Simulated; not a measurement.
Cl$_{3}$Tb (SMILES [Cl][Tb]([Cl])[Cl]), septet, geometry from GFN2-xTB (such geometries of metal compounds can be far from the true shape) (core potentials on Tb). Base run: HF/def2-SV(P) run with an electronic-structure code.

Input for the program:
Input for the program:
```yaml
crystal:
  periodic: [false, false, false]
  atoms:
    - {symbol: Tb, position_ang: [-0.17109882, 0.16208042, -0.16573095]}
    - {symbol: Cl, position_ang: [2.12607225, -0.91828929, 0.30382069]}
    - {symbol: Cl, position_ang: [0.19460027, -1.28006356, 1.94404564]}
    - {symbol: Cl, position_ang: [-1.66647117, 1.57863361, -1.61418916]}
basis:
  gaussian:
    orbitals: def2-SV_P_.json
hamiltonian:
  xc: hf
magnetization: {spin_polarized: true, initial_magnetization: 6}
```
The basis file holds def2-SV(P) in the JSON format of the Basis Set Exchange.

Each row names what was changed in the base input (with any setting that the change needs).

| change | ΔE vs base (eV) | <S^2> | outcome |
|---|---|---|---|
| base | 0.00 | 12.014 | converged |
| charge = -1; multiplicity = 2 | - | - | cut at the time limit |
| charge = 1; multiplicity = 2 | - | - | cut at the time limit |
| reference = restricted open-shell | - | - | cut at the time limit |
| charge = 0; multiplicity = 9 | 1.21 | 20.025 | converged |

All states are at the same geometry, so the differences are vertical. Another spin state of an ion may lie lower. Anions depend strongly on diffuse functions, and one that lies above the neutral species isn't bound at this level. A row whose <S^2> is well above S(S+1) is a mixture of spin states.
